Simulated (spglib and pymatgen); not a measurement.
Simulated powder pattern, Cu Kα1, λ = 1.54056 Å (kinematic, ideal powder, no thermal factors, no anomalous dispersion; the 14 strongest lines at most, above 1 %, up to 2θ = 90°):

| 2θ (°) | I/Imax (%) |
|---|---|
| 17.98 | 19 |
| 23.10 | 14 |
| 34.70 | 14 |
| 35.39 | 100 |
| 36.43 | 18 |
| 43.26 | 34 |
| 47.21 | 6.6 |
| 48.03 | 10 |
| 56.61 | 6.7 |
| 57.80 | 20 |
| 62.84 | 11 |
| 64.88 | 16 |
| 74.23 | 24 |
| 74.87 | 9.4 |

Q: Which structure gives this pattern?
A. Sc5Si7Pt9, P-6 (No. 174), a = b = 9.9709 Å, c = 3.8990 Å, α = β = 90.00°, γ = 120.00°
B. Er(SiPt)2, I4/mmm (No. 139), a = b = 4.1791 Å, c = 9.8573 Å, α = β = γ = 90.00°
C. Er3(SiNi3)2, Im-3m (No. 229), a = b = c = 8.7250 Å, α = β = γ = 90.00°
D. Er2Si2O7, P2₁/c (No. 14), a = 4.6976 Å, b = 10.7135 Å, c = 5.5249 Å, α = γ = 90.00°, β = 96.13°

A: B, Er(SiPt)2, I4/mmm (No. 139), a = b = 4.1791 Å, c = 9.8573 Å, α = β = γ = 90.00°

Other candidates: Sc5Si7Pt9, DFT-relaxed, Materials Project mp-13573; Er2Si2O7, DFT-relaxed, Materials Project mp-7624; Er3(SiNi3)2, DFT-relaxed, Materials Project mp-1192164.

Coordinates from mp-7107 of the Materials Project (computed, not measured). Analysis: spglib and pymatgen, 0.01 Å.
